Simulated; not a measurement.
# Habitual settings against a tight run: YbSi₂Ag₂ (P1, 5 atoms in the cell)

Self-consistent single point.

```
Yb(SiAg)2
1.0
   -2.13889     2.13889     5.26194
    2.13889    -2.13889     5.26194
    2.13889     2.13889    -5.26194
Yb Si Ag
1 2 2
Direct
  0.01840   0.01810   0.01109
  0.58286   0.60227   0.99987
  0.38525   0.40487   0.00753
  0.26204   0.70306   0.46766
  0.75145   0.27170   0.51386
```

Method of the run: PBEsol, default PAW files made with PBE (plane waves).

Base settings: basis.ecutwfc = 30.9 Ry; kpoints.mp_grid.grid = 6 6 8; hamiltonian.xc = pbesol; hamiltonian.pseudopotentials = {kind: paw} (the program's default PAW files); scf.occupations.method = methfessel_paxton; scf.occupations.width = 0.02 Ry.

Tight run (finer mesh or higher cutoff; not a proven limit): basis.ecutwfc: 30.9 Ry → 43.4 Ry; kpoints.mp_grid.grid: 6 6 8 → 9 9 11; scf.convergence.dr2_threshold: default (1e-07 eV) → 1e-09 eV. It gave Fermi level (on the code's own zero) 13.06 eV; pressure -2.67 GPa; largest force (vector length) 3.065 eV/Å.

Quick runs, as changes from the base:
- A: the base itself
- B: basis.ecutwfc: 30.9 Ry → 15.4 Ry; kpoints.mp_grid.grid: 6 6 8 → 4 4 4; kpoints.mp_grid.shift: default → 0.5 0.5 0.5
- C: basis.ecutwfc: 30.9 Ry → 15.4 Ry; kpoints.mp_grid.grid: 6 6 8 → 2 2 2
- D: kpoints.mp_grid.grid: 6 6 8 → 4 4 4; hamiltonian.xc: pbesol → lda; scf.convergence.dr2_threshold: default (1e-07 eV) → 0.0001 eV [LDA (PW92)]
- E: basis.ecutwfc: 30.9 Ry → 18.4 Ry; kpoints.mp_grid.grid: 6 6 8 → 6 6 6; scf.occupations.width: 0.02 Ry → 0.0367 Ry
- F: basis.ecutwfc: 30.9 Ry → 15.4 Ry; kpoints.mp_grid.grid: 6 6 8 → 8 8 8; scf.convergence.dr2_threshold: default (1e-07 eV) → 0.0001 eV

Energies are extrapolated to zero smearing width, which holds to low order in the width alone.

Dashes: time of B, C, D, under 30 s; energy of D, another energy zero.

† marks runs with another functional, U, potentials or spin treatment: their distance from the tight run is not a convergence error alone.

The count of work is k-points × plane waves × bands × iterations; it is no time. Core times come from one kind of shared machine and are given to one figure; runs under 30 s give none.

Pressures in the table are the program's without its Pulay estimate, at a fixed set of plane waves; the tight run's value above holds the estimate.

The starting cell comes from a database of computed structures (which also holds hypothetical and non-ambient phases and stackings), without a prior relaxation at this level. Its atoms were displaced at random from the sites of space group no. 139. Spin polarisation is off. In the base run, forces exceed 1 eV/Å.

```tsv
run	energy less tight (meV/atom)	pressure less tight (GPa)	largest miss in a force vector (eV/Å)	count of work / tight	core time / tight (rough)
A	0.8	-0.01	0.016	0.15	0.1
B	4185.2	-173.68	0.275	0.0054	–
C	4264.1	-175.48	0.817	0.0013	–
D†	–	-2.87	0.136	0.027	–
E	847.3	-48.39	0.212	0.041	0.05
F	4165.4	-173.96	0.248	0.035	0.08
```

Among the runs at the tight run's level, the energy misses run from 0.8 to 4264.1 meV/atom.

Keys are those of the program.
